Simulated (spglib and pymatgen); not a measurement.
An unreduced description of a crystal follows.

```
CELL_PARAMETERS angstrom
      0.00000     4.36725     8.16829
      0.00000     4.36725     0.00000
     -5.67275     4.36725     8.16829
ATOMIC_POSITIONS crystal
  Pd 0.76591 0.94379 0.00418
  Pd 0.66705 0.94379 0.60304
  Pd 0.31032 0.67676 0.22680
  Pd 0.53878 0.29468 0.88042
  Pd 0.19240 0.29468 0.72680
  Pd 0.18205 0.02765 0.50418
  Pd 0.65670 0.67676 0.38042
  Pd 0.08319 0.02765 0.10304
  Sn 0.01525 0.34843 0.35020
  Sn 0.24067 0.62301 0.85020
  Sn 0.83385 0.62301 0.75702
  Sn 0.60843 0.34843 0.25702
```

Question: Determine the space group and list the independent atoms.

Answer: Orthorhombic, point group mmm, Pearson symbol oP12; the primitive cell holds 12 atoms. Sites, in one of the equivalent choices of origin:

Space group Pnma (No. 62); a = 5.6727 Å, b = 4.3672 Å, c = 8.1683 Å, α = β = γ = 90.00°

```csv
atom,site,symmetry,x,y,z
Sn,4c,.m.,0.2034,0.2500,0.1127
Pd,4c,.m.,0.0494,0.2500,0.7919
Pd,4c,.m.,0.1732,0.2500,0.4410
```

The structure is the DFT-relaxed one (GGA, GGA+U or r2SCAN) of Materials Project entry mp-1851. Worked out with spglib and pymatgen to 0.01 Å.
